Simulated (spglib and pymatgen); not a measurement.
An unreduced description of a crystal follows.

```xyz
40
Lattice="6.7904 2.5503 1.4227 -8.5259 1.4286 -0.2720 4.6066 -5.6867 26.6117" Properties=species:S:1:pos:R:3 pbc="T T T"
Ca    -1.3726    -1.7289    19.8337
Ca    -4.0135    -0.1590    10.4221
Ca     0.5640     0.3915     6.6590
Ca     2.9681    -1.3037    16.1467
Ca    -3.1228     2.4325     2.8044
Ca    -0.3266    -2.1999    14.2766
Ca     2.5297    -3.7253    23.8591
Ca    -6.4176     1.5362     0.9344
Pt     4.9145     0.3945    13.2102
Pt     1.9399    -0.8512    21.7946
Pt    -0.4853     1.5325     9.8943
Pt     2.5391     2.0411     3.9337
Pt    -1.5736     2.3884     5.2936
Pt    -2.8130    -1.3621    16.3927
Pt     1.0502    -2.6500    17.9094
Pt     0.1069    -2.8042    25.7833
Pt     3.8262     1.2503     8.6094
Pt     0.8018     0.7417    14.5701
Pt     6.0076    -2.0526    23.3208
Pt    -0.6364     1.5946     0.6883
Sn     4.2580    -2.1832    21.1333
Sn     5.3644    -0.9525    18.5466
Sn     1.8569    -0.1147    19.1228
Sn    -3.2193     0.6067     0.2087
Sn    -3.4162    -0.8603    13.7479
Sn    -0.0333     1.0928     3.3332
Sn    -0.2176    -2.1903    23.1712
Sn    -2.3314     1.3680     7.6789
Sn    -2.4292    -0.3314     4.6444
Sn     2.3929    -0.6297    12.9486
Sn    -1.0203     0.5640    12.4367
Sn     2.5831    -1.9513    26.5688
Sn    -5.8424     0.8622     4.1325
Sn     6.0906    -2.7891    25.9926
Sn     1.3748    -3.2638    20.5215
Sn    -3.1009    -3.2710    22.5594
Sn     1.7664    -0.0499     9.9988
Sn    -1.1181    -1.1355     9.4021
Sn    -0.2302    -0.3742    16.8723
Sn    -5.2159     0.2824     7.0823
```

### Question
Reduce this cell to its standard setting and name the space group.

### Answer
Orthorhombic, point group mmm, Pearson symbol oP40; the primitive cell holds 40 atoms. Sites, in one of the equivalent choices of origin:

Space group Pnma (No. 62); a = 7.3917 Å, b = 4.4909 Å, c = 26.5914 Å, α = 90.00°, β = 90.00°, γ = 90.00°

```
atom  site  symmetry       x       y       z
----  ----  --------  ------  ------  ------
Ca      4c       .m.  0.2483  0.2500  0.5773
Ca      4c       .m.  0.2150  0.2500  0.2730
Sn      4c       .m.  0.4641  0.2500  0.4569
Sn      4c       .m.  0.0394  0.2500  0.4566
Sn      4c       .m.  0.1202  0.2500  0.7021
Sn      4c       .m.  0.2099  0.7500  0.3686
Sn      4c       .m.  0.0917  0.2500  0.1530
Pt      4c       .m.  0.0002  0.7500  0.1997
Pt      4c       .m.  0.2446  0.2500  0.9721
Pt      4c       .m.  0.4597  0.2500  0.1426
```

Structure: Materials Project mp-21774, relaxed with DFT. (spglib and pymatgen; tolerance 0.01 Å.)
